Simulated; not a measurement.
# Bands, cutoff and cost in G0W0 for WSi2N4/WSi2N4 (MoSi2N4 type multilayer)

Aim: see how the G0W0 gap of WSi2N4/WSi2N4 (MoSi2N4 type multilayer) on PBEsol moves with empty bands and screening cutoff, and what each rung costs.

Main program and level: unnamed code; G0W0 on PBEsol, plane waves, PAW; PAW set soft_1.

## 1. The structure

The cell holds 14 atoms: 2 W, 8 N and 4 Si. Its edges and angles: a = 2.885 Å, b = 2.885 Å, c = 56.300 Å, α = 90.0°, β = 90.0°, γ = 120.0°. It derives from N4Si2W1. Regions: layer 1 (WSi2N4), 7 atoms (1 W, 4 N and 2 Si); layer 2 (WSi2N4), 7 atoms (1 W, 4 N and 2 Si). Vacuum lies along c.

Structure file:

```xyz
14
Lattice="2.8846 0.0000 0.0000 -1.4423 2.4981 0.0000 0.0000 0.0000 56.3000" Properties=species:S:1:pos:R:3
W     0.0000    0.0000   23.3471
N     0.0000    1.6654   24.5880
N     0.0000    1.6654   22.1050
Si    0.0000    1.6654   26.3214
Si    0.0000    1.6654   20.3699
N     1.4423    0.8327   26.8170
N     1.4423    0.8327   19.8628
W     0.0000    0.0000   32.9529
N     1.4423    0.8327   34.1950
N     1.4423    0.8327   31.7120
Si    1.4423    0.8327   35.9301
Si    1.4423    0.8327   29.9786
N     0.0000    1.6654   36.4372
N     0.0000    1.6654   29.4830
```

The structure was relaxed with PBEsol-D3(BJ). The runs that relaxed it are not among those shown. Spin-orbit coupling is left out unless a step names it. The Coulomb interaction is cut off across the vacuum.

## 2. 198 empty bands, screening to 36 eV

G0W0 replaces the xc potential by the self-energy, built once from these orbitals. Only a window of levels is corrected, while the sums run over the empty bands that the input names. This step takes PAW set soft_1 files.

The input, input.yaml:

```yaml
crystal:
  lattice:
    - [2.8846045649, 0.0, 0.0]
    - [-1.4423022824, 2.4981408331, 0.0]
    - [0.0, 0.0, 56.3]
  atoms:
    - { symbol: W, position: [0.0, 0.0, 0.4146909965] }
    - { symbol: "N", position: [0.3333333333, 0.6666666667, 0.4367318954] }
    - { symbol: "N", position: [0.3333333333, 0.6666666667, 0.3926288742] }
    - { symbol: Si, position: [0.3333333333, 0.6666666667, 0.4675196504] }
    - { symbol: Si, position: [0.3333333333, 0.6666666667, 0.3618092431] }
    - { symbol: "N", position: [0.6666666667, 0.3333333333, 0.4763229535] }
    - { symbol: "N", position: [0.6666666667, 0.3333333333, 0.3528021674] }
    - { symbol: W, position: [0.0, 0.0, 0.5853090035] }
    - { symbol: "N", position: [0.6666666667, 0.3333333333, 0.6073711258] }
    - { symbol: "N", position: [0.6666666667, 0.3333333333, 0.5632681046] }
    - { symbol: Si, position: [0.6666666667, 0.3333333333, 0.6381907569] }
    - { symbol: Si, position: [0.6666666667, 0.3333333333, 0.5324803496] }
    - { symbol: "N", position: [0.3333333333, 0.6666666667, 0.6471978326] }
    - { symbol: "N", position: [0.3333333333, 0.6666666667, 0.5236770465] }
  periodic: [true, true, false]
kpoints:
  mp_grid: { grid: [9, 9, 1] }
hamiltonian:
  xc: pbesol
  pseudopotentials: { kind: paw, paw: { folder: soft_1 }, xc_functional: pbe }
scf:
  occupations: { method: fixed }
gw:
  n_empty_bands: 198
  ecut_chi: 36
  qp_bands: [v4, c4]
  qp_kpoints: band_edges
  screening: { model: contour_deformation }
```

Command:

```console
$ dft run input.yaml --threads 2 --pin off --max-ram 92160MiB --backend cuda --events-out ev --progress --plain --runs-dir out --devices 1 --max-vram 13GiB
```

Numbers of over 12 decimals in the logs are rounded to 6 here.

The program printed:

```text
GPUs: using 1 of 1 available (devices: 1).
Engine: dft, x86_64-unknown-linux-gnu
Pseudopotentials: kind: paw
Pseudopotential: W, paw, valence charge 14, recommended cutoff 420 eV (normal), soft_1/W.paw
Pseudopotential: N, paw, valence charge 5, recommended cutoff 420 eV (normal), soft_1/N.paw
Pseudopotential: Si, paw, valence charge 4, recommended cutoff 420 eV (normal), soft_1/Si.paw
Functional definition: PBEsol
  exchange = pbesol_x
  correlation = pbesol_c
device memory: the entry about to start is reckoned to put 3.3 GiB on a device that reports 56.4 GiB free (of which the cap on the GPU budget leaves the run 13.0 GiB)
GPU FFT provider: cuFFT
GPU libraries: cuBLAS 13.8.2, cuFFT 12.4.0, cuSOLVER 12.3.4
Crystal: 14 atoms, lattice volume = 405.706 Å³
Basis set: ecut = 420 eV, 7917 PW (Γ)
Bands: 56, of which v1, the nominal top of the filled ones, is band 42 counted from 1 (41 counted from 0)
Symmetry: 12 space group operations
Space group: P-3m1 (ITA 164), of the structure as read, at distance tolerance 7.4e-5 Å
k-points: 12 of 81
Non-local potential: W, projectors of the file, l = 0: 3, l = 1: 2, l = 2: 2, l = 3: 1
Non-local potential: N, projectors of the file, l = 0: 2, l = 1: 2, l = 2: 1
Non-local potential: Si, projectors of the file, l = 0: 2, l = 1: 2, l = 2: 1
PAW form: soft (Blöchl's): semilocal exchange-correlation on the pseudo side does not see the compensation charge
PAW frozen core: W, regenerated for the run's functional, and the local potential with it (the file was generated under x = pbe(κ = 0.804, μ = 0.219515), c = pbe(β = 0.066725))
PAW frozen core: N, regenerated for the run's functional, and the local potential with it (the file was generated under x = pbe(κ = 0.804, μ = 0.219515), c = pbe(β = 0.066725))
PAW frozen core: Si, regenerated for the run's functional, and the local potential with it (the file was generated under x = pbe(κ = 0.804, μ = 0.219515), c = pbe(β = 0.066725))
PAW one-centre angular grid: W, 590 points (default); XC on 64 Gauss nodes
PAW one-centre angular grid: N, 110 points (default); XC on 64 Gauss nodes
PAW one-centre angular grid: Si, 110 points (default); XC on 64 Gauss nodes
Initial density: superposition of atomic densities (neutral atoms: chi_scale 0, normalization atom)
Initial wavefunctions: pseudopotential atomic-orbital guess
GPU buffer pool allocated for 153600 grid points (all kernels)
GPU transforms: local potential and band sums: pruned to the plane-wave sphere, on 20×20×384
Functional: x = pbesol(κ = 0.804, μ = 0.123457), c = pbesol(β = 0.046)
SCF iter   1: F=—  HF=-26058.040651 eV  |F-HF|=—  |Δ(HF+E_count)|=         —  Δρ=1.04e-1  dr2=4.72e1  ethr=3.10e-3  ⟨swp⟩=7.8  Hψ=4054  notcnv=0  defer=133
preconditioner: auto → Resta (q_TF=auto, 2.098 Å⁻¹)  ε∞=2.2  [insulator: Δε(μ)=2.364 eV  Ē_g=13.873 eV  n_scr=36 (ndim 8)  ℏωp=15.2 eV  f_vac=0.642  ε∞_Penn≈2.2  vacuum switching on, ρ_ref=1.4e-2 e/Å³]
SCF iter   2: F=—  HF=-26045.642029 eV  |F-HF|=—  |Δ(HF+E_count)|=    1.24e1  Δρ=4.28e-2  dr2=7.83e0  ethr=3.10e-3  ⟨swp⟩=5.8  Hψ=2680  notcnv=0  defer=130
SCF iter   3: F=—  HF=-26044.322839 eV  |F-HF|=—  |Δ(HF+E_count)|=    1.32e0  Δρ=1.82e-2  dr2=9.77e-1  ethr=3.10e-3  ⟨swp⟩=4.5  Hψ=1570  notcnv=0  defer=138
SCF iter   4: F=—  HF=-26044.143195 eV  |F-HF|=—  |Δ(HF+E_count)|=   1.80e-1  Δρ=7.81e-3  dr2=1.48e-1  ethr=1.16e-3  ⟨swp⟩=3.2  Hψ=1111  notcnv=0  defer=137
SCF iter   5: F=—  HF=-26044.136099 eV  |F-HF|=—  |Δ(HF+E_count)|=   7.10e-3  Δρ=1.28e-3  dr2=1.70e-2  ethr=1.76e-4  ⟨swp⟩=2.8  Hψ=1243  notcnv=0  defer=140
SCF iter   6: F=—  HF=-26044.134586 eV  |F-HF|=—  |Δ(HF+E_count)|=   1.51e-3  Δρ=6.83e-4  dr2=4.83e-3  ethr=2.03e-5  ⟨swp⟩=5.1  Hψ=1313  notcnv=0  defer=144
SCF iter   7: F=—  HF=-26044.134302 eV  |F-HF|=—  |Δ(HF+E_count)|=   2.84e-4  Δρ=2.95e-4  dr2=8.80e-4  ethr=5.75e-6  ⟨swp⟩=4.1  Hψ=1246  notcnv=0  defer=144
SCF iter   8: F=—  HF=-26044.134363 eV  |F-HF|=—  |Δ(HF+E_count)|=   6.09e-5  Δρ=1.63e-4  dr2=2.07e-4  ethr=1.05e-6  ⟨swp⟩=3.3  Hψ=1276  notcnv=0  defer=143
SCF iter   9: F=—  HF=-26044.134342 eV  |F-HF|=—  |Δ(HF+E_count)|=   2.08e-5  Δρ=4.67e-5  dr2=9.10e-6  ethr=2.47e-7  ⟨swp⟩=3.6  Hψ=1407  notcnv=0  defer=140
SCF iter  10: F=—  HF=-26044.134346 eV  |F-HF|=—  |Δ(HF+E_count)|=   4.29e-6  Δρ=8.80e-6  dr2=3.71e-7  ethr=1.08e-8  ⟨swp⟩=3.2  Hψ=1424  notcnv=0  defer=138
SCF iter  11: F=-26044.134346 eV  HF=-26044.134346 eV  |F-HF|=1.55e-8  |Δ(HF+E_count)|=   2.35e-7  Δρ=3.67e-6  dr2=4.74e-8  ethr=1.19e-10  ⟨swp⟩=28.9  Hψ=5786  notcnv=0
SCF 1 converged in 11 iterations: F = -26044.134346 eV  dr2 = 4.74e-8
  greatest PAW one-centre occupation: 0.999 electrons in one spin orbital (limit 2), on the W atom at site 7 (counted from 0), in its partial waves of l = 0
device memory: the entry about to start is reckoned to put 3.9 GiB (of the 4.0 GiB reckoned in all, the device holds 0.1 GiB already) on a device that reports 53.2 GiB free (of which the cap on the GPU budget leaves the run 12.9 GiB)
NSCF: frozen V_eff on 12 k-points
the band table was solved once the SCF had ended and its energy, with any forces and stress, was formed, with the checks that follow a solve (4475 applications of the Hamiltonian). They found nothing against the state; the energy, forces and stress were not computed again (output.eigenvalues in the input reference)
device memory: the entry about to start is reckoned to put 3.5 GiB on a device that reports 53.5 GiB free (of which the cap on the GPU budget leaves the run 13.0 GiB)
NSCF: frozen V_eff on 12 k-points
G₀W₀ screening: q 1/12
[... further progress lines ...]
device memory: the entry about to start is reckoned to put 1.4 GiB on a device that reports 49.8 GiB free (of which the cap on the GPU budget leaves the run 13.0 GiB)
NSCF: frozen V_eff on 1 k-points
SCF converged after 11 iterations
Free energy (F): -26044.134346 eV
Harris-Foulkes:  -26044.134346 eV  (|F-HF|=1.55e-8)
Internal energy: -26044.134346 eV  (E = F + TS)
E sigma→0 (E₀):  -26044.134346 eV
Fermi energy:    -5.087170 eV
--- Per-component energies (eV) ---
  E_band       = -1731.865194
  E_kinetic    = 2077.181510
  E_local      = -709009.205308  (includes V_loc(G=0)·N_el)
  E_nonlocal   = 320.493406
  E_hartree    = 353324.116346
  E_xc         = -1237.963932
  E_vxc        = -1268.183798  (∫ρ·V_xc dr)
  E_paw        = -19881.978800  (= ΣΔE_a)
  E_vpaw       = -500.278873  (= ΣTr[D̂ρ^β])
  E_aug_tail   = 0.007248  (compensation charges beyond the density's cutoff)
  E_ewald      = 348362.420434
  E_core_change = 0.794749  (= ΣΔE_core)
  E_smearing   = -0.000000  (= −TS)
  E_closure    = 0.000000  (closes the sum)
  Σ components = -26044.134346   (vs F -26044.134346, Δ=0.00e0)
--- Band table (eV; the first three rows and the last of 12) ---
  k-point 0: bands = [... 38 lower, -8.0574, -7.3998, -5.2078, -5.0872, -2.2205, -2.2205, -2.2188, -2.2188, ... 10 higher]
  k-point 1: bands = [... 38 lower, -7.7989, -7.3807, -5.4852, -5.4365, -2.4487, -2.3529, -2.2166, -2.2159, ... 10 higher]
  k-point 2: bands = [... 38 lower, -7.9383, -7.4724, -6.2980, -6.2764, -2.2941, -2.1767, -2.1191, -2.1169, ... 10 higher]
  k-point 11: bands = [... 38 lower, -7.7941, -7.7941, -5.5339, -5.5339, -3.1022, -3.0993, -0.3765, -0.3765, ... 10 higher]
  ° read free of the cell's end (the report's vacuum.weakly_bound_levels)
--- G₀W₀: contour deformation, 6 samples at zero and on the imaginary axis and 2 off it, 81 q-points, 198 empty bands' worth ---
  eigenvalues of the whole cell's RPA ε∞ on this k-mesh (on a slab, of 1 + 4πα/V) = 1.2714, 3.5812, 3.5812; static W/v taken at q = 0 is 0.412238
  bands read: the sum over 240 bands ends inside a degenerate multiplet in 1 slot, whose members it reads at an even weight; the widest, k=0: bands 240 to 241 (counted from 1) at 1/2 each
  gw.qp_kpoints: band_edges: 9 of 12 stored k-points solved, in 1 pass; an edge of the gap read off the rows below is read off those points alone
    valence top: of the k-points left out ik 7 came nearest to being solved in a further pass, in band 42 (counted from 1, as in the quasiparticle table): it holds the edge there only if its correction is more favourable than any solved in that band by at least 1.329 eV; those differ by 0.268 eV
    conduction bottom: of the k-points left out ik 6 came nearest to being solved in a further pass, in band 43 (counted from 1, as in the quasiparticle table): it holds the edge there only if its correction is more favourable than any solved in that band by at least 0.762 eV; those differ by 0.258 eV
    ik  band        ε_KS         Σx   Σc(E_QP)       V_xc       Z   E_QP_lin       E_QP  E_QP is
     0    39     -8.0574   -22.2730     3.4483   -19.1033  0.7728    -7.7799    -7.7788  root
     0    40     -7.3998   -21.6966     3.7696   -17.8347  0.7830    -7.4922    -7.4920  root
     0    41     -5.2078   -20.6512     1.4484   -19.6390  0.7902    -4.7733    -4.7716  root
     0    42     -5.0872   -20.8145     1.5291   -19.7339  0.7910    -4.6405    -4.6387  root
     0    43     -2.2205   -15.1819    -3.3637   -19.9789  0.7852    -0.7486    -0.7873  root
     0    44     -2.2205   -15.1819    -3.3637   -19.9789  0.7852    -0.7486    -0.7873  root
     0    45     -2.2188   -15.1917    -3.3621   -19.9873  0.7851    -0.7466    -0.7852  root
     0    46     -2.2188   -15.1917    -3.3621   -19.9873  0.7851    -0.7466    -0.7852  root
     1    39     -7.7989   -21.9220     3.7752   -18.1675  0.7791    -7.7782    -7.7782  root
     1    40     -7.3807   -21.8742     3.8036   -18.0060  0.7829    -7.4453    -7.4453  root
     1    41     -5.4852   -20.7722     1.6965   -19.4916  0.7878    -5.0710    -5.0693  root
     1    42     -5.4365   -20.8042     1.7233   -19.4974  0.7884    -5.0216    -5.0199  root
     1    43     -2.4487   -14.1687    -3.4509   -18.9531  0.7937    -1.0856    -1.1153  root
     1    44     -2.3529   -14.3825    -3.4136   -19.1566  0.7917    -0.9602    -0.9925  root
     1    45     -2.2166   -15.3055    -3.4032   -20.1389  0.7854    -0.7480    -0.7864  root
     1    46     -2.2159   -15.3108    -3.4022   -20.1433  0.7854    -0.7472    -0.7857  root
     2    39     -7.9383   -21.5550     3.8342   -17.6132  0.7769    -8.0460    -8.0458  root
     2    40     -7.4724   -21.8039     3.8025   -17.9082  0.7815    -7.5658    -7.5656  root
     2    41     -6.2980   -20.3657     1.9540   -18.7480  0.7821    -5.9631    -5.9617  root
     2    42     -6.2764   -20.4026     1.9741   -18.7638  0.7824    -5.9426    -5.9412  root
     2    43     -2.2941   -14.1288    -3.5362   -18.9917  0.7931    -0.9368    -0.9674  root
     2    44     -2.1767   -14.4266    -3.5034   -19.2867  0.7905    -0.7860    -0.8199  root
     2    45     -2.1191   -15.6353    -3.5792   -20.6434  0.7854    -0.6510    -0.6903  root
     2    46     -2.1169   -15.6408    -3.5795   -20.6498  0.7853    -0.6482    -0.6875  root
[...]
11    39     -7.7941   -21.1857     3.7169   -17.1746  0.7771    -8.0897    -8.0883  root
    11    40     -7.7941   -21.1857     3.7169   -17.1746  0.7771    -8.0897    -8.0883  root
    11    41     -5.5339   -20.7171     1.5442   -19.6730  0.7916    -5.0359    -5.0337  root
    11    42     -5.5339   -20.7171     1.5442   -19.6730  0.7916    -5.0359    -5.0337  root
    11    43     -3.1022   -16.6925    -2.8583   -20.8759  0.7924    -1.7515    -1.7771  root
    11    44     -3.0993   -16.7295    -2.8583   -20.9134  0.7922    -1.7480    -1.7737  root
    11    45     -0.3765   -15.1142    -4.5914   -21.0902  0.7676     1.0658     1.0081  root
    11    46     -0.3765   -15.1142    -4.5914   -21.0902  0.7676     1.0658     1.0081  root
```

Elapsed: 76 s, on 1 × NVIDIA H100 80GB HBM3 (shared by 6 runs) with 2 threads of AMD EPYC 7R13 (Zen 3), shared host; peak memory 1.7 GiB.

Numbers from this step:

```yaml
bands_summed: 240
plane_waves_in_the_screening_matrix: 241
q_points_in_the_mesh: 81
g0w0_gap_on_the_mesh: 2.853 eV
k_of_the_valence_top: 0, 0, 0
k_of_the_conduction_bottom: 0, 0.4444, 0
starting_gap_on_the_mesh: 1.985 eV
z_at_the_valence_top: 0.7910
z_at_the_conduction_bottom: 0.8173
least_direct_g0w0_gap_on_the_computed_points: 3.257 eV
```

The gap on the mesh goes from 1.99 eV to 2.85 eV, a correction of +0.87 eV, though a band edge has moved to another state.

## 3. 482 empty bands, screening to 65 eV

Bands and screening cutoff are moved together, since each hides the error of the other.

Changes to input.yaml since step 2:

```diff
@@ -28,5 +28,6 @@
   occupations: { method: fixed }
+  convergence: { dr2_threshold: 1.0e-10 }
 gw:
-  n_empty_bands: 198
-  ecut_chi: 36
+  n_empty_bands: 482
+  ecut_chi: 65.0
   qp_bands: [v4, c4]
```

The program printed:

```text
GPUs: using 1 of 1 available (devices: 1).
[...]
GPU FFT provider: cuFFT
GPU libraries: cuBLAS 13.8.2, cuFFT 12.4.0, cuSOLVER 12.3.4
Crystal: 14 atoms, lattice volume = 405.706 Å³
Basis set: ecut = 420 eV, 7917 PW (Γ)
Bands: 56, of which v1, the nominal top of the filled ones, is band 42 counted from 1 (41 counted from 0)
[... 1 set-up line left out ...]
[...]
k-points: 12 of 81
[...]
GPU buffer pool allocated for 153600 grid points (all kernels)
[...]
SCF iter   1: F=—  HF=-26058.040651 eV  |F-HF|=—  |Δ(HF+E_count)|=         —  Δρ=1.04e-1  dr2=4.72e1  ethr=3.10e-3  ⟨swp⟩=7.8  Hψ=4054  notcnv=0  defer=133
[...]
SCF iter  15: F=-26044.134346 eV  HF=-26044.134346 eV  |F-HF|=2.29e-10  |Δ(HF+E_count)|=  5.49e-10  Δρ=6.60e-8  dr2=2.75e-11  ethr=1.00e-12  ⟨swp⟩=28.5  Hψ=5496  notcnv=0
SCF 1 converged in 15 iterations: F = -26044.134346 eV  dr2 = 2.75e-11
[...]
NSCF: frozen V_eff on 12 k-points
[...]
G₀W₀ screening: q 1/12
[... further progress lines ...]
[...]
SCF converged after 15 iterations
Free energy (F): -26044.134346 eV
[...]
Internal energy: -26044.134346 eV  (E = F + TS)
E sigma→0 (E₀):  -26044.134346 eV
Fermi energy:    -5.086536 eV
[...]
--- Band table (eV; the first three rows and the last of 12) ---
  k-point 0: bands = [... 38 lower, -8.0568, -7.3992, -5.2072, -5.0865, -2.2198, -2.2198, -2.2181, -2.2181, ... 10 higher]
  k-point 1: bands = [... 38 lower, -7.7983, -7.3801, -5.4845, -5.4358, -2.4481, -2.3523, -2.2159, -2.2153, ... 10 higher]
  k-point 2: bands = [... 38 lower, -7.9377, -7.4718, -6.2974, -6.2758, -2.2935, -2.1760, -2.1184, -2.1163, ... 10 higher]
  k-point 11: bands = [... 38 lower, -7.7936, -7.7936, -5.5332, -5.5332, -3.1015, -3.0986, -0.3758, -0.3758, ... 10 higher]
  ° read free of the cell's end (the report's vacuum.weakly_bound_levels)
[...]
0    39     -8.0568   -22.2730     3.1789   -19.1033  0.7645    -8.0475    -8.0475  root
     0    40     -7.3992   -21.6966     3.5746   -17.8347  0.7743    -7.6877    -7.6865  root
     0    41     -5.2072   -20.6512     1.1322   -19.6390  0.7827    -5.0873    -5.0871  root
     0    42     -5.0865   -20.8145     1.2124   -19.7339  0.7832    -4.9550    -4.9547  root
     0    43     -2.2198   -15.1819    -3.7159   -19.9789  0.7765    -1.1197    -1.1388  root
     0    44     -2.2198   -15.1819    -3.7159   -19.9789  0.7765    -1.1197    -1.1388  root
     0    45     -2.2181   -15.1917    -3.7144   -19.9873  0.7764    -1.1178    -1.1370  root
     0    46     -2.2181   -15.1917    -3.7144   -19.9873  0.7764    -1.1178    -1.1370  root
[...]
11    43     -3.1015   -16.6925    -3.2437   -20.8758  0.7849    -2.1507    -2.1618  root
    11    44     -3.0986   -16.7295    -3.2440   -20.9134  0.7847    -2.1476    -2.1588  root
    11    45     -0.3758   -15.1142    -4.9325   -21.0901  0.7612     0.6985     0.6677  root
    11    46     -0.3758   -15.1142    -4.9325   -21.0901  0.7612     0.6985     0.6677  root
```

Run time: 2.2 min. Hardware: 1 × NVIDIA H100 80GB HBM3 (shared by 6 runs) with 2 threads; peak memory 2.7 GiB; 3.5 min of CPU time.

This step gave:

| Quantity | Value |
| --- | --- |
| bands summed | 524 |
| plane waves in the screening matrix | 429 |
| q-points in the mesh | 81 |
| G0W0 gap on the mesh | 2.793 eV |
| k of the valence top | 0, 0, 0 |
| k of the conduction bottom | 0.3333, 0.3333, 0 |
| starting gap on the mesh | 1.985 eV |
| Z at the valence top | 0.7832 |
| Z at the conduction bottom | 0.7849 |
| least direct G0W0 gap on the computed points | 3.219 eV |

Against the run with 9×9×1 mesh, 198 empty bands, screening to 36 eV, PAW set soft_1 files, the gap moves by −0.06 eV.

## 4. Convergence and cost

Times are wall times on 1 × NVIDIA H100 80GB HBM3 (shared by 6 runs) with 2 threads of AMD EPYC 7R13 (Zen 3), shared host, good to a factor of about two.

| mesh | files | frequency | bands summed | cutoff (eV) | start (eV) | G0W0 (eV) | time | host memory (GiB) |
| --- | --- | --- | --- | --- | --- | --- | --- | --- |
| 9×9×1 | PAW set soft_1 | contour deformation | 240 | 36 | 1.985 | 2.853 | 76 s | 1.7 |
| 9×9×1 | PAW set soft_1 | contour deformation | 524 | 65 | 1.985 | 2.793 | 2.2 min | 2.7 |

How the two edges are built up, in eV (the quasiparticle level is the starting level plus Σx plus Σc less Vxc):

| run | edge | start | Σx | Σc | Vxc | Z | QP |
| --- | --- | --- | --- | --- | --- | --- | --- |
| 240 bands | valence top | -5.09 | -20.81 | 1.53 | -19.73 | 0.79 | -4.64 |
| 240 bands | conduction bottom | -2.96 | -8.44 | -3.94 | -13.56 | 0.82 | -1.79 |
| 524 bands | valence top | -5.09 | -20.81 | 1.21 | -19.73 | 0.78 | -4.95 |
| 524 bands | conduction bottom | -3.10 | -16.69 | -3.24 | -20.88 | 0.78 | -2.16 |

 Where G0W0 reorders the edges (240 bands), the two states listed lie further apart at the start than the starting gap.

## 5. Outcome

```
240 bands, 36 eV : 2.853 eV
524 bands, 65 eV : 2.793 eV
mesh and start   : 9×9×1, PBEsol
```

**Reading.** From 240 to 524 bands the gap moves by −0.06 eV. The states at the edges change along the series or lie close to crossing, so no limit is drawn from it. The mesh in the plane is coarse for a sheet; gap and any exciton binding can still move on denser ones. The many-body steps are scalar-relativistic: spin-orbit coupling is not in them.

[Paths, hosts, dates, memory and timing lines, banners, echoed tables and standing remarks are left out of the program output.]

[Logs are printed without paths, hosts, clocks, repeated set-up lines and the standing remarks that a program may print on its own settings, such as how far it seeks lower states.]

[Runs of the session that timed out or met a known fault of the program may be left out.]

[Cells called generated may have been cut or substituted from an entry of the Crystallography Open Database or the Materials Project.]

[Hosts, paths, dates, database ids (printed as entryN), source tags and the programs' standing remarks are cut or masked in the printed files.]
